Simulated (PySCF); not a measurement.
Gas-phase reaction: 3 GeH₂ + 4 C₃H₅ (allyl) → Ge₃H₈ + 3 C₄H₆ (butadiene)

Method: PySCF energies plus ideal-gas RRHO corrections (1 bar). S°(298 K) at PBE0/def2-TZVP differs from the NASA 1993 table for C₃H₅ (allyl) (-17 J/mol/K); whether the harmonic model or the table's entry is off was not settled. † marks an energy on the PBE0/def2-TZVP geometry and frequencies; other levels use their own. MP2 freezes the core. Open shells (unrestricted): C₃H₅ (allyl) (multiplicity 2); the rest are closed-shell singlets. Ge: all electrons, no relativistic terms. GeH₂: computed as isolated molecules; such fragments, hydroxides, amides, oligomers or adducts are transient or little studied in the gas. MP2 isn't extrapolated to the basis-set limit; its ΔH°(298 K) is -1021.0 kJ in def2-SVP and -1068.5 kJ in def2-TZVPP. The harmonic model lacks anharmonicity and excited electronic states, which grow with temperature; levels with a mode under 35 cm⁻¹ are left out. Internal rotation in Ge₃H₈, C₄H₆ (butadiene) is treated as a harmonic vibration of one conformer, which makes the entropy rough. Warning, spin contamination: C₃H₅ (allyl) (HF/def2-TZVP†, MP2/def2-SVP†, MP2/def2-TZVPP†).

ΔH° and ΔS° at 298 K: HF/def2-TZVP† -537 kJ, -475 J/K; MP2/def2-SVP† -1021 kJ, -475 J/K; MP2/def2-TZVPP† -1068 kJ, -475 J/K; PBE/def2-SVP -860 kJ, -474 J/K; LDA/def2-TZVP† -1029 kJ, -475 J/K.

Question: With the heat capacities included, give log10 K (1 bar) at 1000, 1400, 1800, 2000, 2500 K from HF/def2-TZVP†, MP2/def2-SVP†, MP2/def2-TZVPP†, PBE/def2-SVP, LDA/def2-TZVP†.

Answer: 
```
T (K)  HF/def2-TZVP†  MP2/def2-SVP†  MP2/def2-TZVPP†  PBE/def2-SVP  LDA/def2-TZVP†
-----  -------------  -------------  ---------------  ------------  --------------
1000             3.6           28.8             31.3          20.6            29.3
1400            -4.1           14.0             15.7           8.1            14.2
1800            -8.2            5.8              7.2           1.3             6.1
2000            -9.6            3.0              4.3          -1.0             3.2
2500           -12.0           -1.9             -0.9          -5.1            -1.8
```
